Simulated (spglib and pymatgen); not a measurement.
Simulated powder pattern, Fe Kα, λ = 1.93735 Å (kinematic, ideal powder, no thermal factors, no anomalous dispersion; the 14 strongest lines at most, above 1 %, up to 2θ = 90°):

```json
[
 {"2θ (°)": "30.11", "I/Imax (%)": "33"},
 {"2θ (°)": "37.00", "I/Imax (%)": "16"},
 {"2θ (°)": "39.82", "I/Imax (%)": "27"},
 {"2θ (°)": "42.36", "I/Imax (%)": "100"},
 {"2θ (°)": "43.26", "I/Imax (%)": "61"},
 {"2θ (°)": "43.87", "I/Imax (%)": "51"},
 {"2θ (°)": "49.10", "I/Imax (%)": "16"},
 {"2θ (°)": "53.84", "I/Imax (%)": "91"},
 {"2θ (°)": "58.88", "I/Imax (%)": "22"},
 {"2θ (°)": "59.36", "I/Imax (%)": "16"},
 {"2θ (°)": "62.80", "I/Imax (%)": "19"},
 {"2θ (°)": "70.35", "I/Imax (%)": "24"},
 {"2θ (°)": "71.23", "I/Imax (%)": "18"},
 {"2θ (°)": "78.78", "I/Imax (%)": "19"}
]
```

Problem. Which structure gives this pattern?
A. Nd2Al3Ge4, Cmce (No. 64), a = 5.9238 Å, b = 15.2112 Å, c = 8.1859 Å, α = β = γ = 90.00°
B. Nd2Ir2O7, Fd-3m, origin choice 1 (No. 227), a = b = c = 10.4101 Å, α = β = γ = 90.00°
C. Nd2Ge5Ir3, Ibam (No. 72), a = 10.3217 Å, b = 11.9979 Å, c = 6.1060 Å, α = β = γ = 90.00°
D. Nd2AlGe6, C2/m (No. 12), a = 8.4100 Å, b = 8.7755 Å, c = 10.7143 Å, α = γ = 90.00°, β = 101.55°

Solution. C, Nd2Ge5Ir3, Ibam (No. 72), a = 10.3217 Å, b = 11.9979 Å, c = 6.1060 Å, α = β = γ = 90.00°

Other candidates: Nd2Al3Ge4, DFT-relaxed, Materials Project mp-1179976; Nd2AlGe6, DFT-relaxed, Materials Project mp-1188429; Nd2Ir2O7, DFT-relaxed, Materials Project mp-1190299.

Coordinates from mp-1106400 of the Materials Project (computed, not measured). Analysis: spglib and pymatgen, 0.01 Å.
